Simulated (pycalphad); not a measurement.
An equivalent pycalphad script:

```python
from pycalphad import Database, equilibrium, calculate, variables as v
import numpy as np
db = Database('COST507.tdb')
comps = ['MG', 'CU', 'LI', 'VA']
phases = ['BCC_A2', 'CUMG2', 'FCC_A1', 'HCP_A3', 'LAVES_C15', 'LIQUID']
eq = equilibrium(db, comps, phases, {v.X('CU'): 0.0321, v.X('LI'): 0.2082, v.T: np.arange(1050, 349, -20), v.P: 101325, v.N: 1}, output=['HM', 'SM'])
```

All values are pycalphad results on the COST 507 light-alloy database (1999) (1 atm), not direct measurements. The data set is of 1999 and partly superseded. Not assessed as a whole: an extrapolation from subsystems, which can miss ternary compounds. Amounts are mole fractions of atoms. Kinetics are ignored, which matters at the lower temperatures.

Results at three of the temperatures:

```
T = 830.00 K, P = 101325 Pa, N = 1 mol of atoms
G = -40574 J/mol, H = 18083 J/mol, S = 70.67 J/(mol K)  (SER reference)
chemical potentials (J/mol): Mg -37142, Cu -66355, Li -49119
phase             fraction      x(Mg)      x(Cu)      x(Li)
LIQUID              0.6769     0.7661     0.0462     0.1877
BCC_A2              0.3231     0.7464     0.0026     0.2511
```

```
T = 610.00 K, P = 101325 Pa, N = 1 mol of atoms
G = -27221 J/mol, H = 6221 J/mol, S = 54.82 J/(mol K)  (SER reference)
chemical potentials (J/mol): Mg -24337, Cu -48533, Li -34456
phase             fraction      x(Mg)      x(Cu)      x(Li)
BCC_A2              0.4558     0.7162   0.000516     0.2833
HCP_A3              0.4487     0.8236   0.000128     0.1762
CUMG2               0.0954     0.6667     0.3333       none
```

```
T = 370.00 K, P = 101325 Pa, N = 1 mol of atoms
G = -15616 J/mol, H = -454 J/mol, S = 40.98 J/(mol K)  (SER reference)
chemical potentials (J/mol): Mg -13036, Cu -38903, Li -21437
phase             fraction      x(Mg)      x(Cu)      x(Li)
HCP_A3              0.5468     0.8285   2.42e-07     0.1715
BCC_A2              0.3569     0.6794    8.9e-07     0.3206
CUMG2               0.0963     0.6667     0.3333       none
```

Changes of the phase set, refined by bisection:

| T (K) | phases above | phases below |
|---|---|---|
| 839.9 | LIQUID | BCC_A2 + LIQUID |
| 797.0 | BCC_A2 + LIQUID | BCC_A2 + HCP_A3 + LIQUID |
| 775.7 | BCC_A2 + HCP_A3 + LIQUID | BCC_A2 + CUMG2 + HCP_A3 |

Database names, with the compositions (at.%) that they take in these runs: CUMG2: Mg 67 Cu 33. BCC_A2 is bcc; HCP_A3 is hcp. An entry "none" or "no" means that the model of the phase leaves that element out.
